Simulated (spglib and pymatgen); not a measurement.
## Li2MnF5 structure problem

```yaml
crystal:
  lattice:
    - [4.93701, -2.46780, 0.00000]
    - [4.93701, 2.46780, 0.00000]
    - [-2.76842, 0.00000, 6.78138]
  atoms:
    - { symbol: Li, position: [0.64209, 0.62639, 0.24142] }
    - { symbol: Li, position: [0.35791, 0.37361, 0.75858] }
    - { symbol: Li, position: [0.37361, 0.35791, 0.25858] }
    - { symbol: Li, position: [0.62639, 0.64209, 0.74142] }
    - { symbol: Mn, position: [0.00000, 0.00000, 0.50000] }
    - { symbol: Mn, position: [0.00000, 0.00000, 0.00000] }
    - { symbol: F, position: [0.78362, 0.21638, 0.75000] }
    - { symbol: F, position: [0.21638, 0.78362, 0.25000] }
    - { symbol: F, position: [0.39973, 0.77399, 0.95390] }
    - { symbol: F, position: [0.60027, 0.22601, 0.04610] }
    - { symbol: F, position: [0.22601, 0.60027, 0.54610] }
    - { symbol: F, position: [0.77399, 0.39973, 0.45390] }
    - { symbol: F, position: [0.02868, 0.33238, 0.14796] }
    - { symbol: F, position: [0.97132, 0.66762, 0.85204] }
    - { symbol: F, position: [0.66762, 0.97132, 0.35204] }
    - { symbol: F, position: [0.33238, 0.02868, 0.64796] }
```

**Question.** Give the reciprocal lattice vectors (with 2π) and the volume of the Brillouin zone.

**Answer.** rows in 1/Å:
```
 0.6363  -1.2730   0.2598
 0.6363   1.2730   0.2598
 0.0000   0.0000   0.9265
```

Zone volume 1.501 Å⁻³.

**Question.** Reduce the Γ-centred 5×5×4 Monkhorst–Pack mesh by symmetry and time reversal: how many points are left?

**Answer.** 33 of 100.

Structure: Materials Project mp-556229, relaxed with DFT. (spglib and pymatgen; tolerance 0.01 Å.)
